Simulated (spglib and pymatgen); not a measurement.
**Rb₂LiRuCl₆ in P-3m1**

Space group P-3m1 (No. 164); a = 7.1132 Å, b = 7.1132 Å, c = 6.0533 Å, α = 90.00°, β = 90.00°, γ = 120.00°

```tsv
atom	site	symmetry	x	y	z
Rb	2d	3m.	0.3333	0.6667	0.2468
Li	1a	-3m.	0.0000	0.0000	0.0000
Ru	1b	-3m.	0.0000	0.0000	0.5000
Cl	6i	.m.	0.3150	0.1575	0.2690
```

### Question
Do the factor-group analysis of the Γ-point phonons.

### Answer
Point group -3m, 10 atoms in the primitive cell, 30 modes. Γ = 3A1g + A2g + 4Eg + A1u + 5A2u + 6Eu. Acoustic: A2u + Eu. IR active: 4A2u + 5Eu. Raman active: 3A1g + 4Eg. Silent: A2g + A1u. (Labels as in phonopy's character tables, standard setting.)

The structure is the DFT-relaxed one (GGA, GGA+U or r2SCAN) of Materials Project entry mp-1206553. Analysis: spglib and pymatgen, 0.01 Å.
